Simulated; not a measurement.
Troubleshooting the program: a failed run on a (100) slab of CoSn (cut from a parent of space group no. 191; 18 atoms in the cell). The aim is a self-consistent single point with DFT, LDA (PW92), plane waves, PAW files made with PBE.

Cell that was meant: a = 4.2747 Å, b = 5.3552 Å, c = 24.8724 Å, α = 90.00°, β = 90.00°, γ = 90.00°.

Part of the input:

Input for the program:
```yaml
  pseudopotentials: { paw: { folder: ./paw }, kind: paw }
scf:
  occupations: { method: cold, width: 0.136 eV }
  max_iter: 4
output:
  forces: true
  eigenvalues: true
```

Output (repeated stretches shortened):

```
SCF iter   1: F=—  HF=-98501.368133 eV  |F-HF|=—  |Δ(HF+E_count)|=         —  Δρ=1.77e-1  dr2=2.58e2  ethr=3.10e-3  ⟨swp⟩=9.0  Hψ=7133  notcnv=0  defer=38
all-band conjugate gradients solve this SCF's bands
preconditioner: auto → LDOS
SCF iter   2: F=—  HF=-98569.956013 eV  |F-HF|=—  |Δ(HF+E_count)|=    6.86e1  S|Δr|=    0.00e0  Δρ=4.45e-1  dr2=2.55e3  ethr=3.10e-3  ⟨swp⟩=13.2  Hψ=16746  notcnv=0  recentre
SCF iter   3: F=—  HF=-98486.502124 eV  |F-HF|=—  |Δ(HF+E_count)|=    8.35e1  S|Δr|=    0.00e0  Δρ=1.25e-1  dr2=2.17e2  ethr=3.10e-3  ⟨swp⟩=15.1  Hψ=18489  notcnv=0
SCF iter   4: F=—  HF=-98478.643224 eV  |F-HF|=—  |Δ(HF+E_count)|=    7.86e0  S|Δr|=    0.00e0  Δρ=3.83e-2  dr2=1.22e1  ethr=3.10e-3  ⟨swp⟩=10.7  Hψ=13499  notcnv=0
Error: did not converge after 4 iterations: dr2 = 1.22e1 (threshold 1.00e-7), under the density mixer `msr1`, which `scf.mixing.algorithm: auto` chose by the deck's other keys (type `scf.mixing.algorithm: msr1` to keep it); raise `scf.max_iter`, which need not help a stalled SCF, or adjust the mixing (`scf.mixing`) or, under a smearing, its width (`scf.occupations.width`, in either direction: another width is another result); this SCF holds its density and magnetisation to the symmetry operations that it keeps, and cannot end on a state that breaks one of them: if the state sought breaks one, re-run with `crystal.symmetry.detect: false`, without `crystal.symmetry.time_reversal: [...]
```

Question: Find the mistake and give the fix.

Answer: The fault is an iteration limit that is too low. The loop is cut before its threshold is met, so whatever is printed at the end is not self-consistent. To fix it, raise the limit, or leave it to the default. The run ended unconverged after 4 iterations.

The sound input it was made from differs as follows (other fixes are possible):
```diff
-  max_iter: 4
```

With that input, the run converged in 19 iterations: free energy E − TS (on the zero of these files) -98476.8219 eV; Fermi level (on the code's own zero) 5.76 eV; pressure averaged over the cell with its vacuum -7.08 GPa; largest force (vector length) 1.700 eV/Å (DFT, LDA (PW92), plane waves, PAW files made with PBE).

On the sound input: the starting cell comes from a database of computed structures (which also holds hypothetical and non-ambient phases and stackings), without a prior relaxation at this level. The slab is cut from that crystal, and its faces are unrelaxed. Its lattice was rescaled in the plane by a random factor within 2.5 % of one. Spin polarisation is off. The two faces of this cut differ, and no dipole correction was used. Forces in this geometry exceed 1 eV/Å.
